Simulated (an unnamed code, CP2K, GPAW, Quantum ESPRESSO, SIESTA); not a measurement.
# Code comparison for ZrCu₅ (P1, 6 atoms in the cell)

Self-consistent single point.

```yaml
crystal:
  lattice:
    - [0.00000, 3.41154, 3.41154]
    - [3.41154, 0.00000, 3.41154]
    - [3.41154, 3.41154, 0.00000]
  atoms:
    - { symbol: Zr, position: [0.01972, 0.99637, 0.98865] }
    - { symbol: Cu, position: [0.74205, 0.74923, 0.74974] }
    - { symbol: Cu, position: [0.34411, 0.90222, 0.37304] }
    - { symbol: Cu, position: [0.39316, 0.37103, 0.38328] }
    - { symbol: Cu, position: [0.85256, 0.38853, 0.38503] }
    - { symbol: Cu, position: [0.39840, 0.34262, 0.87026] }
```

Shared settings, as the unnamed code writes them: kpoints.mp_grid.grid = 4 4 4; scf.occupations.method = gaussian; scf.occupations.width = 0.0037 Ry. Potentials and cutoffs stand in the table.

| code | model | pressure (GPa) | largest force (eV/Å) | cutoff |
|---|---|---|---|---|
| SIESTA | GGA PBEsol, numerical atomic orbitals DZP, PseudoDojo PBEsol standard norm-conserving potentials (rewritten from UPF to PSML) | -3.79 | 1.453 | grid 300 Ry |
| unnamed code | PBEsol, PAW files made with PBE | -0.43 | 1.521 | 30.9 Ry |
| Quantum ESPRESSO | PBEsol, PSlibrary PAW (PBE) pseudopotentials | -0.62 | 1.537 | 55 Ry |
| GPAW | PBEsol, GPAW PAW datasets PBEsol (made by gpaw-setup) | 0.39 | 1.578 | 800 eV |
| CP2K | PBEsol, GPW, DZVP-MOLOPT-SR-GTH basis, GTH-PBE potentials (GTH_POTENTIALS) | 2.00 | 1.615 | grid 600 Ry |

Size of the force on each atom (eV/Å): Sizes of forces hide their directions.

| code | Zr1 | Cu2 | Cu3 | Cu4 | Cu5 | Cu6 |
|---|---|---|---|---|---|---|
| SIESTA | 0.622 | 0.299 | 1.442 | 1.453 | 1.391 | 1.443 |
| unnamed code | 0.645 | 0.219 | 1.464 | 1.521 | 1.468 | 1.415 |
| Quantum ESPRESSO | 0.649 | 0.222 | 1.472 | 1.537 | 1.485 | 1.426 |
| GPAW | 0.659 | 0.235 | 1.480 | 1.578 | 1.534 | 1.448 |
| CP2K | 0.664 | 0.226 | 1.534 | 1.615 | 1.564 | 1.488 |

On the unnamed code's run: spin polarisation is off.

The spread over the programs that give each value: pressure within 5.79 GPa; largest force within 0.162 eV/Å.

SIESTA and CP2K use small atom-centred bases, whose incompleteness enters pressures, forces and empty levels differently from a plane-wave cutoff. The unnamed code's pressure is given at a fixed set of plane waves, as the other plane-wave codes print theirs; with its correction for the finite basis it is -0.35 GPa. In the pressure, SIESTA (by 3.36) and CP2K (by 2.43) lie more than 1 GPa from the median of the plane-wave programs. In the force vectors, SIESTA (by 0.116) and CP2K (by 0.080) lie more than 0.08 eV/Å from the median of the plane-wave programs.

The starting cell comes from a database of computed structures (which also holds hypothetical and non-ambient phases and stackings), without a prior relaxation at this level. Its atoms were displaced at random from the sites of space group no. 216.

Keys are those of the unnamed code.
